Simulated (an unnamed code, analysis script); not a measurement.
Magnetovolume effects in a linear Os chain, spacing 2.395 Å. The cell holds 1 atom: 1 Os. Cell: a = 12.000 Å, b = 12.000 Å, c = 2.395 Å, α = 90.0°, β = 90.0°, γ = 90.0°. An idealised lattice of chosen spacing, in vacuum. Vacuum lies along a and b. The structure's axis is c. The calculation used PBE, PAW set soft_1; collinear runs of a cell scaled along its periodic directions, from three starts (and 3 further levels or steps) in the unnamed code and analysis script 1, with cutoff 420 eV, 1×1×46 k-mesh, Fermi-Dirac occupations, smearing width 0.05 eV, starting moments 1 μB in one of its runs. The lowest run is factor 0.92, initial moments. The largest moment, initial start is 0 μB at 0.88 to 2.88 μB at 1.23. The gain by magnetism is 0.0 to 884.9 meV/atom. From a factor of 0.88 to 1.23 the largest moment goes from 0 to 2.88 μB. The moment is lost at factors of 0.96 or less among those run. The program's warnings: stress SCF threshold loose. It rises fastest, by 1.1 μB between 0.96 and 1; the grid is too coarse to tell a step from a steep rise. Both magnetic starts, which share one pattern of signs, end on one state at every size; other orders were not tried. The cell's shape and the atoms were not relaxed.

```xyz
1
Lattice="12.0000 0.0000 0.0000 0.0000 12.0000 0.0000 0.0000 0.0000 2.3950" Properties=species:S:1:pos:R:3
Os    6.0000    6.0000    0.0000
```

Measured cost of this study's runs, whether or not they are used above (unnamed code, Os, 1 atom, cutoff 420 eV), on shared hosts:

| run | level | k-mesh | hardware | runs | wall time |
| --- | --- | --- | --- | --- | --- |
| SCF | PBE, spin-polarised | 1×1×33 | 2 threads of Arm Neoverse V2 | 1 | 5.7 s |
| SCF, from a saved state | PBE, spin-polarised | 1×1×44 | 2 threads of Arm Neoverse V2 | 1 | 4.4 s |
| SCF | PBE, spin-polarised | 1×1×46 | 1 thread of Arm Neoverse V2 | 16 | 13 to 26 s each |
| SCF | PBE | 1×1×46 | 1 thread of Arm Neoverse V2 | 8 | 3.7 to 6.2 s each |

Each time is that of one step. Some steps read the files of earlier runs, which need not all be listed here.

[Logs and program files are shortened in this print: banners, set-up blocks, solver, clock and traceback lines can be left out without a mark of their own.]

[Logs are printed without paths, hosts, clocks, repeated set-up lines and the standing remarks that a program may print on its own settings, such as how far it seeks lower states.]

[Hosts, paths, dates, database ids (printed as entryN), source tags and the programs' standing remarks are cut or masked in the printed files.]
